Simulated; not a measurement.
A user runs the unnamed code on NbPd4 (R-3m, 5 atoms in the cell) and asks whether the run is sound. The aim is a self-consistent single point with DFT, LDA (PW92), plane waves, default PAW files made with PBE.

The input file:

Input for the unnamed code:
```yaml
# NbPd4
crystal:
  lattice:
    - [1.41760000, 0.81845200, 11.49526700]
    - [-1.41760000, 0.81845200, 11.49526700]
    - [0.00000000, -1.63690300, 11.49526700]
  atoms:
    - { symbol: Nb, position: [0.00000000, 0.00000000, 0.00000000] }
    - { symbol: Pd, position: [0.39938300, 0.39938300, 0.39938300] }
    - { symbol: Pd, position: [0.60061700, 0.60061700, 0.60061700] }
    - { symbol: Pd, position: [0.80008700, 0.80008700, 0.80008700] }
    - { symbol: Pd, position: [0.19991300, 0.19991300, 0.19991300] }
basis:
  ecutwfc: 210.0
kpoints:
  mp_grid:
    grid: [12, 12, 12]
hamiltonian:
  xc: lda
  pseudopotentials:
    kind: paw
scf:
  occupations:
    method: gaussian
    width: 0.272
output:
  forces: true
  eigenvalues: true
  stress: true
```

Output (repeated stretches shortened):

```
WARN basis.ecutwfc = 210 eV is below the records' recommended cutoff, and the density's cutoff is lower with it unless basis.ecutrho_ratio is high enough to …
   [... lines left out ...]
Pseudopotentials: kind: paw
Pseudopotential: Nb, paw, valence charge 13
Pseudopotential: Pd, paw, valence charge 18
Crystal: 5 atoms, lattice volume = 80.023 Å³
Basis set: ecut = 210 eV, 561 PW (Γ), FFT grids on a1−a3, a2−a3, a3
Bands: 51, of which v1, the nominal top of the filled ones, is band 43 counted from 1 (42 counted from 0)
Symmetry: 12 space group operations
Space group: R-3m (ITA 166), of the structure as read, at distance tolerance 4.3e-5 Å
k-points: 189 of 1728
PAW frozen core: Nb, regenerated for the run's functional, and the local potential with it
PAW frozen core: Pd, regenerated for the run's functional, and the local potential with it
Initial density: superposition of atomic densities (neutral atoms: chi_scale 0, normalization atom), corrected by the library's trained network
Initial wavefunctions: pseudopotential atomic-orbital guess
Eigensolver: davidson
Functional: x = slater, c = lda
SCF iter   1: F=—  HF=-31789.001210 eV  |F-HF|=—  |Δ(HF+E_count)|=         —  Δρ=1.46e-1  dr2=1.64e1  ethr=1.77e-3  ⟨swp⟩=5.1  Hψ=30084  notcnv=0
all-band conjugate gradients solve this SCF's bands
preconditioner: auto → Kerker (q_TF=auto, 2.756 Å⁻¹)
SCF iter   2: F=—  HF=-31785.735772 eV  |F-HF|=—  |Δ(HF+E_count)|=    3.27e0  Δρ=6.12e-2  dr2=2.42e0  ethr=1.77e-3  ⟨swp⟩=2.0  Hψ=20536  notcnv=0  defer=254
   [... lines left out ...]
SCF iter   7: F=—  HF=-31785.182338 eV  |F-HF|=—  |Δ(HF+E_count)|=   2.89e-6  Δρ=2.43e-5  dr2=3.72e-6  ethr=5.08e-8  ⟨swp⟩=1.0  Hψ=9516  notcnv=0  defer=250
SCF iter   8: F=—  HF=-31785.182338 eV  |F-HF|=—  |Δ(HF+E_count)|=   1.16e-7  Δρ=5.65e-6  dr2=1.99e-7  ethr=4.37e-9  ⟨swp⟩=1.0  Hψ=9380  notcnv=0  defer=250
SCF iter   9: F=-31785.182338 eV  HF=-31785.182338 eV  |F-HF|=3.59e-9  |Δ(HF+E_count)|=   1.27e-9  Δρ=1.26e-6  dr2=4.18e-9  ethr=1.18e-10  ⟨swp⟩=7.2  Hψ=25931  notcnv=0
SCF 1 converged in 9 iterations: F = -31785.182338 eV  dr2 = 4.18e-9
Free energy (F): -31785.182338 eV
Internal energy: -31784.966941 eV  (E = F + TS)
E sigma→0 (E₀):  -31785.074640 eV
Entropy (-TS):   -0.215397 eV (-43.079 meV/atom)
Fermi energy:    18.214851 eV
--- Forces (eV/Å), atoms counted from 1 ---
  atom   1  Nb    -0.00000000     0.00000000     0.00000000
  atom   2  Pd     0.00000000     0.00000000     0.02608409
  atom   3  Pd    -0.00000000    -0.00000000    -0.02608409
  atom   4  Pd    -0.00000000     0.00000000     0.12687542
  atom   5  Pd     0.00000000    -0.00000000    -0.12687542
--- Stress (GPa, compression-positive) ---
        4.930925       0.000000      -0.000000
        0.000000       4.930925      -0.000000
       -0.000000      -0.000000       3.785591
  P = ⅓ Tr σ = 4.5491 GPa (45.491 kbar)
  The stress holds the Pulay correction. Without it, at fixed plane waves, as pw.x and ABINIT print it: P = -366.0498 GPa
```

Question: Can these results be used? Check the input.

Answer: The run is not sound. The fault is a basis or grid far too coarse for these potentials. Far below the cutoff that the potentials were made for, the basis cannot represent the orbitals near the nuclei, and energies, forces and above all the stress go wrong. To fix it, restore the cutoff that the potentials need and check convergence. The run converged in 9 iterations without an error; against the sound input the free energy goes up by 7.25 eV/atom, the pressure goes from -14.87 to 4.55 GPa and the largest force goes from 0.093 to 0.127 eV/Å. At a fixed set of plane waves, without the program's Pulay estimate, the pressure is -366.05 GPa against -14.90 GPa.

An input that runs soundly differs in these lines (not the only fix; some lines may just follow from the change or write a value another way):
```diff
-  ecutwfc: 210.0
+  ecutwfc: 420.0
```

With that input, the run converged in 8 iterations: free energy E − TS (on the zero of these files) -31821.4558 eV; Fermi level (on the code's own zero) 18.23 eV; pressure -14.87 GPa; largest force (vector length) 0.093 eV/Å (DFT, LDA (PW92), plane waves, default PAW files made with PBE).

On the sound input: the starting cell comes from a database of computed structures (which also holds hypothetical and non-ambient phases and stackings), without a prior relaxation at this level. Spin polarisation is off. With a pressure of about -15 GPa the cell is away from its equilibrium volume at this level. The unnamed code's pressure includes its estimate of the finite-basis (Pulay) stress.
